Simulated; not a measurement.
## Bands, cutoff and cost in G0W0 for AlSe/AlSe (GaSe type multilayer)

Aim: see how the G0W0 gap of AlSe/AlSe (GaSe type multilayer) on PBE moves with empty bands and screening cutoff, and what each rung costs.

Program: an electronic-structure code. Level of theory: G0W0 on PBE, plane waves, PAW; PAW set soft_1. Results are calculated unless marked as measured.

**1. The structure**

The cell holds 8 atoms: 4 Al and 4 Se. Its edges and angles: a = 3.734 Å, b = 3.734 Å, c = 49.400 Å, α = 90.0°, β = 90.0°, γ = 120.0°. Regions: layer 1 (AlSe), 4 atoms (2 Al and 2 Se); layer 2 (AlSe), 4 atoms (2 Al and 2 Se). Vacuum lies along c.

The structure was relaxed with PBE-D3(BJ). The runs that relaxed it are not among those shown. The Coulomb interaction is cut off across the vacuum.

**2. 200 empty bands, screening to 28 eV**

G0W0 replaces the xc potential by the self-energy, built once from these orbitals. Only a window of levels is corrected, while the sums run over the empty bands that the input names. This step takes PAW set soft_1 files.

input.yaml reads:

```yaml
crystal:
  lattice:
    - [3.7340791903, 0.0, 0.0]
    - [-1.8670395951, 3.2338074385, 0.0]
    - [0.0, 0.0, 49.4]
  atoms:
    - { symbol: Al, position: [0.3333333333, 0.6666666667, 0.443285661] }
    - { symbol: Al, position: [0.3333333333, 0.6666666667, 0.3913949167] }
    - { symbol: Se, position: [0.6666666667, 0.3333333333, 0.4669861932] }
    - { symbol: Se, position: [0.6666666667, 0.3333333333, 0.3676492045] }
    - { symbol: Al, position: [0.6666666667, 0.3333333333, 0.6086050833] }
    - { symbol: Al, position: [0.6666666667, 0.3333333333, 0.556714339] }
    - { symbol: Se, position: [0.3333333333, 0.6666666667, 0.6323507955] }
    - { symbol: Se, position: [0.3333333333, 0.6666666667, 0.5330138068] }
  periodic: [true, true, false]
kpoints:
  mp_grid: { grid: [6, 6, 1] }
hamiltonian:
  xc: pbe
  pseudopotentials: { kind: paw, paw: { folder: soft_1 } }
scf:
  occupations: { method: fixed }
gw:
  n_empty_bands: 200
  ecut_chi: 28
  qp_bands: [v2, c2]
  qp_kpoints: band_edges
  screening: { model: contour_deformation }
```

The run is started by

```console
> dft run input.yaml --threads 4 --pin off --max-ram 17510MiB --backend cpu --events-out ev --progress --plain --runs-dir out
```

Numbers of over 12 decimals in the logs are rounded to 6 here.

The program printed:

```text
Engine: dft, aarch64-unknown-linux-gnu
Pseudopotentials: kind: paw
Pseudopotential: Al, paw, valence charge 3, recommended cutoff 420 eV (normal), soft_1/Al.paw
Pseudopotential: Se, paw, valence charge 16, recommended cutoff 420 eV (normal), soft_1/Se.paw
Functional definition: PBE
  parameter kappa = 0.804
  parameter beta = 0.066725
  exchange = pbe_x(kappa = kappa, mu = beta*pi^2/3)
  correlation = pbe_c(beta = beta)
Crystal: 8 atoms, lattice volume = 596.519 Å³
Basis set: ecut = 420 eV, 11697 PW (Γ)
Bands: 46, of which v1, the nominal top of the filled ones, is band 38 counted from 1 (37 counted from 0)
Symmetry: 12 space group operations
Space group: P-3m1 (ITA 164), of the structure as read, at distance tolerance 8.4e-5 Å
k-points: 7 of 36
Non-local potential: Al, projectors of the file, l = 0: 2, l = 1: 2, l = 2: 1
Non-local potential: Se, projectors of the file, l = 0: 2, l = 1: 2, l = 2: 3, l = 3: 1
PAW form: soft (Blöchl's): semilocal exchange-correlation on the pseudo side does not see the compensation charge
PAW one-centre angular grid: Al, 110 points (default); XC on 64 Gauss nodes
PAW one-centre angular grid: Se, 590 points (default); XC on 64 Gauss nodes
Initial density: superposition of atomic densities (neutral atoms: chi_scale 0, normalization atom)
Initial wavefunctions: pseudopotential atomic-orbital guess
Functional: x = pbe(κ = 0.804, μ = 0.219515), c = pbe(β = 0.066725)
SCF iter   1: F=—  HF=-24032.645089 eV  |F-HF|=—  |Δ(HF+E_count)|=         —  Δρ=1.90e-2  dr2=2.60e0  ethr=3.10e-3  ⟨swp⟩=6.9  Hψ=1257  notcnv=0  defer=39
preconditioner: auto → Resta (q_TF=auto, 1.935 Å⁻¹)  ε∞=2.0  [insulator: Δε(μ)=1.828 eV  Ē_g=9.203 eV  n_scr=30 (ndim 8)  ℏωp=9.1 eV  f_vac=0.656  ε∞_Penn≈2.0  vacuum switching on, ρ_ref=6.1e-3 e/Å³]
SCF iter   2: F=—  HF=-24032.144192 eV  |F-HF|=—  |Δ(HF+E_count)|=   5.01e-1  Δρ=9.45e-3  dr2=5.24e-1  ethr=3.10e-3  ⟨swp⟩=2.1  Hψ=493  notcnv=0  defer=40
SCF iter   3: F=—  HF=-24032.069286 eV  |F-HF|=—  |Δ(HF+E_count)|=   7.49e-2  Δρ=2.69e-3  dr2=1.48e-1  ethr=6.90e-4  ⟨swp⟩=4.3  Hψ=689  notcnv=0  defer=42
SCF iter   4: F=—  HF=-24032.037862 eV  |F-HF|=—  |Δ(HF+E_count)|=   3.14e-2  Δρ=8.38e-4  dr2=7.80e-3  ethr=1.95e-4  ⟨swp⟩=4.9  Hψ=698  notcnv=0  defer=42
SCF iter   5: F=—  HF=-24032.037714 eV  |F-HF|=—  |Δ(HF+E_count)|=   1.48e-4  Δρ=2.88e-4  dr2=4.69e-4  ethr=1.03e-5  ⟨swp⟩=3.3  Hψ=557  notcnv=0  defer=42
SCF iter   6: F=—  HF=-24032.038043 eV  |F-HF|=—  |Δ(HF+E_count)|=   3.29e-4  Δρ=1.10e-4  dr2=4.58e-4  ethr=6.17e-7  ⟨swp⟩=3.0  Hψ=497  notcnv=0  defer=42
SCF iter   7: F=—  HF=-24032.038023 eV  |F-HF|=—  |Δ(HF+E_count)|=   1.98e-5  Δρ=5.15e-5  dr2=4.55e-5  ethr=6.03e-7  ⟨swp⟩=2.4  Hψ=400  notcnv=0  defer=42
SCF iter   8: F=—  HF=-24032.038033 eV  |F-HF|=—  |Δ(HF+E_count)|=   1.06e-5  Δρ=1.46e-5  dr2=1.71e-6  ethr=5.98e-8  ⟨swp⟩=2.9  Hψ=463  notcnv=0  defer=41
SCF iter   9: F=—  HF=-24032.038035 eV  |F-HF|=—  |Δ(HF+E_count)|=   1.99e-6  Δρ=2.48e-6  dr2=1.14e-7  ethr=2.25e-9  ⟨swp⟩=3.0  Hψ=532  notcnv=0  defer=39
SCF iter  10: F=-24032.038035 eV  HF=-24032.038035 eV  |F-HF|=1.31e-9  |Δ(HF+E_count)|=   1.08e-8  Δρ=8.31e-7  dr2=7.76e-9  ethr=1.32e-10  ⟨swp⟩=18.7  Hψ=1534  notcnv=0
SCF 1 converged in 10 iterations: F = -24032.038035 eV  dr2 = 7.76e-9
  greatest PAW one-centre occupation: 1.000 electrons in one spin orbital (limit 2), on the Se atom at site 7 (counted from 0), in its partial waves of l = 2
NSCF: frozen V_eff on 7 k-points
G₀W₀ screening: q 1/7
[... further progress lines ...]
SCF converged after 10 iterations
Free energy (F): -24032.038035 eV
Harris-Foulkes:  -24032.038035 eV  (|F-HF|=1.31e-9)
Internal energy: -24032.038035 eV  (E = F + TS)
E sigma→0 (E₀):  -24032.038035 eV
Fermi energy:    -5.602985 eV
--- Per-component energies (eV) ---
  E_band       = -2487.142029
  E_kinetic    = 533.135339
  E_local      = -311841.966353  (includes V_loc(G=0)·N_el)
  E_nonlocal   = -1377.836055
  E_hartree    = 155721.496420
  E_xc         = -490.851912
  E_vxc        = -477.547736  (∫ρ·V_xc dr)
  E_paw        = -10397.551298  (= ΣΔE_a)
  E_vpaw       = -765.892452  (= ΣTr[D̂ρ^β])
  E_aug_tail   = -0.001410  (compensation charges beyond the density's cutoff)
  E_ewald      = 143821.537234
  E_smearing   = -0.000000  (= −TS)
  E_closure    = 0.000000  (closes the sum)
  Σ components = -24032.038035   (vs F -24032.038035, Δ=0.00e0)
--- Band table (eV; the first three rows and the last of 7) ---
  k-point 0: bands = [... 34 lower, -6.4848, -6.4848, -6.3340, -5.6285, -2.9766, -2.6025, -2.2401, -2.1607, ... 4 higher]
  k-point 1: bands = [... 34 lower, -6.8617, -6.8136, -6.0473, -5.6030, -2.1955, -2.0868, -1.9086, -1.7144, ... 4 higher]
  k-point 2: bands = [... 34 lower, -7.4132, -7.3502, -6.1625, -6.1465, -3.5977, -3.3209, -2.3985, -2.2751, ... 4 higher]
  k-point 6: bands = [... 34 lower, -7.3776, -7.3776, -6.7786, -6.7786, -3.9096, -3.7133, -1.8224, -1.8224, ... 4 higher]
  ° read free of the cell's end (the report's vacuum.weakly_bound_levels)
--- G₀W₀: contour deformation, 6 samples at zero and on the imaginary axis and 2 off it, 36 q-points, 200 empty bands' worth ---
  eigenvalues of the whole cell's RPA ε∞ on this k-mesh (on a slab, of 1 + 4πα/V) = 1.2662, 3.0469, 3.0469; static W/v taken at q = 0 is 0.460014
  bands read: the sum over 238 bands ends inside a degenerate multiplet in 1 slot, whose members it reads at an even weight; the widest, k=6: bands 238 to 239 (counted from 1) at 1/2 each
  gw.qp_kpoints: band_edges: 6 of 7 stored k-points solved, in 1 pass; an edge of the gap read off the rows below is read off those points alone
    valence top: of the k-points left out ik 5 came nearest to being solved in a further pass, in band 38 (counted from 1, as in the quasiparticle table): it holds the edge there only if its correction is more favourable than any solved in that band by at least 0.847 eV; those differ by 0.130 eV
    conduction bottom: of the k-points left out ik 5 came nearest to being solved in a further pass, in band 39 (counted from 1, as in the quasiparticle table): it holds the edge there only if its correction is more favourable than any solved in that band by at least 0.488 eV; those differ by 0.405 eV
    ik  band        ε_KS         Σx   Σc(E_QP)       V_xc       Z   E_QP_lin       E_QP  E_QP is
     0    37     -6.3340   -14.6508     1.9455   -12.2938  0.7565    -6.7493    -6.7454  root
     0    38     -5.6285   -15.2285     1.7781   -13.2075  0.7682    -5.8724    -5.8714  root
     0    39     -2.9766    -8.6660    -3.1810   -12.7943  0.7932    -2.0143    -2.0294  root
     0    40     -2.6025    -8.7419    -3.2315   -13.0057  0.7887    -1.5502    -1.5702  root
     1    37     -6.0473   -14.9686     1.9195   -12.6974  0.7609    -6.4015    -6.3991  root
     1    38     -5.6030   -15.4963     1.8405   -13.4157  0.7672    -5.8441    -5.8431  root
     1    39     -2.1955    -6.2664    -3.5534   -10.6378  0.7719    -1.3617    -1.3775  root
     1    40     -2.0868    -6.2631    -3.5537   -10.6549  0.7696    -1.2323    -1.2487  root
     2    37     -6.1625   -15.0084     1.8968   -12.7998  0.7591    -6.4761    -6.4743  root
     2    38     -6.1465   -15.0443     1.9218   -12.8073  0.7587    -6.4637    -6.4617  root
     2    39     -3.5977    -6.0850    -3.1472    -9.8776  0.7827    -2.9453    -2.9524  root
     2    40     -3.3209    -6.3943    -3.1689   -10.2682  0.7789    -2.6065    -2.6160  root
     3    37     -6.9545   -14.0882     2.0030   -11.6740  0.7442    -7.3703    -7.3656  root
     3    38     -6.7404   -14.1863     1.9227   -11.8937  0.7501    -7.1139    -7.1103  root
     3    39     -3.9739    -6.6456    -2.8987   -10.1572  0.7837    -3.3551    -3.3609  root
     3    40     -3.6954    -6.8253    -2.9612   -10.4593  0.7809    -3.0148    -3.0226  root
     4    37     -5.9810   -15.1717     1.9043   -12.9600  0.7612    -6.2901    -6.2884  root
     4    38     -5.8592   -15.4328     1.8951   -13.2678  0.7633    -6.1304    -6.1291  root
     4    39     -2.5589    -6.3861    -3.3258   -10.4460  0.7683    -1.8107    -1.8248  root
     4    40     -2.4311    -6.5497    -3.3574   -10.6655  0.7641    -1.6570    -1.6728  root
     6    37     -6.7786   -14.4506     2.0226   -12.0645  0.7481    -7.1455    -7.1421  root
     6    38     -6.7786   -14.4506     2.0226   -12.0645  0.7481    -7.1455    -7.1421  root
     6    39     -3.9096    -5.5487    -3.0106    -9.1012  0.7802    -3.3630    -3.3677  root
     6    40     -3.7133    -5.7213    -3.0534    -9.3583  0.7770    -3.1237    -3.1297  root
```

Elapsed: 82 s, on 4 threads of Arm Neoverse V2, shared host; peak memory 2 GiB; 5.3 min of CPU time.

This step gave:

```
bands summed                                 : 238
plane waves in the screening matrix          : 217
q-points in the mesh                         : 36
G0W0 gap on the mesh                         : 2.475 eV
k of the valence top                         : 0, 0.1667, 0
k of the conduction bottom                   : 0.3333, 0.3333, 0
starting gap on the mesh                     : 1.629 eV
Z at the valence top                         : 0.7672
Z at the conduction bottom                   : 0.7802
least direct G0W0 gap on the computed points : 3.509 eV
```

The gap on the mesh goes from 1.63 eV to 2.48 eV, a correction of +0.85 eV, though a band edge has moved to another state.

**3. 478 empty bands, screening to 50 eV**

Bands and screening cutoff are moved together, since each hides the error of the other.

Edit input.yaml of step 2 so:

```diff
@@ -22,5 +22,6 @@
   occupations: { method: fixed }
+  convergence: { dr2_threshold: 1.0e-10 }
 gw:
-  n_empty_bands: 200
-  ecut_chi: 28
+  n_empty_bands: 478
+  ecut_chi: 50.0
   qp_bands: [v2, c2]
```

The program printed:

```text
[...]
Crystal: 8 atoms, lattice volume = 596.519 Å³
Basis set: ecut = 420 eV, 11697 PW (Γ)
Bands: 46, of which v1, the nominal top of the filled ones, is band 38 counted from 1 (37 counted from 0)
[... 1 set-up line left out ...]
[...]
k-points: 7 of 36
[...]
SCF iter   1: F=—  HF=-24032.645089 eV  |F-HF|=—  |Δ(HF+E_count)|=         —  Δρ=1.90e-2  dr2=2.60e0  ethr=3.10e-3  ⟨swp⟩=6.9  Hψ=1257  notcnv=0  defer=39
[...]
SCF iter  12: F=-24032.038035 eV  HF=-24032.038035 eV  |F-HF|=7.09e-10  |Δ(HF+E_count)|=  4.11e-10  Δρ=6.52e-8  dr2=5.66e-11  ethr=1.00e-12  ⟨swp⟩=20.0  Hψ=1806  notcnv=0
SCF 1 converged in 12 iterations: F = -24032.038035 eV  dr2 = 5.66e-11
[...]
NSCF: frozen V_eff on 7 k-points
G₀W₀ screening: q 1/7
[... further progress lines ...]
SCF converged after 12 iterations
Free energy (F): -24032.038035 eV
[...]
Internal energy: -24032.038035 eV  (E = F + TS)
E sigma→0 (E₀):  -24032.038035 eV
Fermi energy:    -5.602953 eV
[...]
--- Band table (eV; the first three rows and the last of 7) ---
  k-point 0: bands = [... 34 lower, -6.4847, -6.4847, -6.3339, -5.6285, -2.9765, -2.6024, -2.2400, -2.1606, ... 4 higher]
  k-point 1: bands = [... 34 lower, -6.8616, -6.8135, -6.0473, -5.6030, -2.1954, -2.0867, -1.9086, -1.7144, ... 4 higher]
  k-point 2: bands = [... 34 lower, -7.4132, -7.3501, -6.1624, -6.1464, -3.5977, -3.3209, -2.3984, -2.2751, ... 4 higher]
  k-point 6: bands = [... 34 lower, -7.3776, -7.3776, -6.7786, -6.7786, -3.9096, -3.7132, -1.8224, -1.8224, ... 4 higher]
  ° read free of the cell's end (the report's vacuum.weakly_bound_levels)
[...]
0    37     -6.3339   -14.6508     1.7277   -12.2937  0.7502    -6.9729    -6.9632  root
     0    38     -5.6285   -15.2285     1.5203   -13.2075  0.7609    -6.1335    -6.1292  root
     0    39     -2.9765    -8.6660    -3.3842   -12.7942  0.7868    -2.2236    -2.2324  root
     0    40     -2.6024    -8.7419    -3.4599   -13.0057  0.7819    -1.7871    -1.7985  root
     1    37     -6.0473   -14.9686     1.6740   -12.6974  0.7543    -6.6518    -6.6445  root
     1    38     -5.6030   -15.4963     1.5692   -13.4156  0.7598    -6.1189    -6.1144  root
     1    39     -2.1954    -6.2664    -3.7697   -10.6377  0.7672    -1.5857    -1.5939  root
     1    40     -2.0867    -6.2631    -3.7688   -10.6549  0.7650    -1.4550    -1.4637  root
[...]
6    37     -6.7786   -14.4506     1.7629   -12.0645  0.7416    -7.4120    -7.4017  root
     6    38     -6.7786   -14.4506     1.7629   -12.0645  0.7416    -7.4120    -7.4017  root
     6    39     -3.9096    -5.5487    -3.1600    -9.1012  0.7777    -3.5148    -3.5171  root
     6    40     -3.7132    -5.7213    -3.2107    -9.3583  0.7743    -3.2839    -3.2870  root
```

Wall time 4.7 min (4 threads); peak memory 4.5 GiB; 18 min of CPU time.

Numbers from this step:

- bands summed: 516
- plane waves in the screening matrix: 477
- q-points in the mesh: 36
- G0W0 gap on the mesh: 2.582 eV
- k of the valence top: 0, 0.1667, 0
- k of the conduction bottom: 0, -0.5, 0
- starting gap on the mesh: 1.629 eV
- Z at the valence top: 0.7598
- Z at the conduction bottom: 0.7798
- least direct G0W0 gap on the computed points: 3.601 eV

Against the run with 6×6×1 mesh, 200 empty bands, screening to 28 eV, PAW set soft_1 files, the gap moves by +0.11 eV.

**4. Convergence and cost**

Times are wall times on 4 threads of Arm Neoverse V2, shared host, good to a factor of about two.

```
 mesh           files            frequency  bands summed  cutoff (eV)  start (eV)  G0W0 (eV)     time  host memory (GiB)
6×6×1  PAW set soft_1  contour deformation           238           28       1.629      2.475     82 s                2.0
6×6×1  PAW set soft_1  contour deformation           516           50       1.629      2.582  4.7 min                4.5
```

How the two edges are built up, in eV (the quasiparticle level is the starting level plus Σx plus Σc less Vxc):

```
      run               edge  start      Σx     Σc     Vxc     Z     QP
238 bands        valence top  -5.60  -15.50   1.84  -13.42  0.77  -5.84
238 bands  conduction bottom  -3.91   -5.55  -3.01   -9.10  0.78  -3.37
516 bands        valence top  -5.60  -15.50   1.57  -13.42  0.76  -6.11
516 bands  conduction bottom  -3.97   -6.65  -3.07  -10.16  0.78  -3.53
```

 Where G0W0 reorders the edges (238 bands), the two states listed lie further apart at the start than the starting gap.

**5. Outcome**

```yaml
238_bands_28_ev: 2.475 eV
516_bands_50_ev: 2.582 eV
mesh_and_start: 6×6×1, PBE
```

In words: From 238 to 516 bands the gap moves by +0.11 eV while the time grows 3.4-fold. The states at the edges change along the series or lie close to crossing, so no limit is drawn from it. The mesh in the plane is coarse for a sheet; gap and any exciton binding can still move on denser ones. The many-body steps are scalar-relativistic: spin-orbit coupling is not in them.

[Paths, hosts, dates, memory and timing lines, banners, echoed tables and standing remarks are left out of the program output.]

[Logs are printed without paths, hosts, clocks, repeated set-up lines and the standing remarks that a program may print on its own settings, such as how far it seeks lower states.]

[Runs of the session that timed out or met a known fault of the program may be left out.]

[Cells called generated may have been cut or substituted from an entry of the Crystallography Open Database or the Materials Project.]

[Hosts, paths, dates, database ids (printed as entryN), source tags and the programs' standing remarks are cut or masked in the printed files.]
